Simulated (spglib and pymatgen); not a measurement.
Space group P6/mmm (No. 191); a = b = 5.274 Å, c = 4.341 Å, α = β = 90.00°, γ = 120.00°

| atom | site | symmetry | x | y | z |
|---|---|---|---|---|---|
| Ce | 1a | 6/mmm | 0.0000 | 0.0000 | 0.0000 |
| Ir | 2c | -6m2 | 0.3333 | 0.6667 | 0.0000 |
| Ir | 3g | mmm | 0.5000 | 0.5000 | 0.5000 |

In the conventional cell, repeated periodically, the Ir atom at (0.3333, 0.6667, 0.0000) of the first cell is replaced by Sc; no atom relaxes.

Problem. Give the symmetry of the changed crystal and its independent sites.

Solution. Hexagonal, point group -6m2 (order 12, from 24), Pearson symbol hP6. Geometry alone; nothing is said of energy. Sites in one of the equivalent settings:

Space group P-6m2 (No. 187); a = 5.274 Å, b = 5.274 Å, c = 4.341 Å, α = 90.00°, β = 90.00°, γ = 120.00°

```csv
atom,site,symmetry,x,y,z
Ce,1a,-6m2,0.0000,0.0000,0.0000
Sc,1c,-6m2,0.3333,0.6667,0.0000
Ir,1e,-6m2,0.6667,0.3333,0.0000
Ir,3k,mm2,0.5000,0.5000,0.5000
```

Coordinates from mp-30507 of the Materials Project (computed, not measured). Analysis: spglib and pymatgen, 0.01 Å.
